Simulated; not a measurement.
C$_{2}$H$_{2}$, singlet, at a GFN2-xTB geometry; MP2/def2-SVPD.

Input for the program:
Input for the program:
```yaml
crystal:
  periodic: [false, false, false]
  atoms:
    - {symbol: C, position_ang: [-0.42358987, 0.04211197, 0.18653528]}
    - {symbol: C, position_ang: [0.74588654, -0.07415368, -0.32846431]}
    - {symbol: H, position_ang: [-0.65829888, 0.73527653, 0.98225098]}
    - {symbol: H, position_ang: [-1.27548111, -0.54302623, -0.13067682]}
basis:
  gaussian:
    orbitals: def2-SVPD
magnetization: {spin_polarized: false}
correlation: {method: mp2}
```

The log (banner, timings and long lists left out):

```
Functional definition: HF
563 factors; integrals over basis functions are off by at most 8.3e-4 eV
mean field evaluation 1: about -2086.0456 eV, gradient 1.9e1 eV
mean field evaluation 2: about -2086.0482 eV, gradient 1.9e1 eV
mean field evaluation 4: about -2087.2458 eV, gradient 2.3e0 eV
mean field evaluation 8: about -2087.2835 eV, gradient 1.2e-3 eV
mean field -2087.28348085 eV, -76.7062531095 hartree, gradient 1.6e-6 eV, S^2 0.000000; 0 other end points of the search recorded, 0 dependent functions left out; unrestricted orbitals would lower it
mean field evaluation 16: about -2087.3051 eV, gradient 1.5e-1 eV
2 core orbitals not correlated
reference -2087.28348085 eV, -76.7062531095 hartree; 5, 5 occupied and 49, 49 virtual orbitals, 563 factors
second order -6.52059481 eV of doubles, -0.00000000 eV of singles
Total energy: -2093.80407566 eV, -76.9458805491 hartree
```
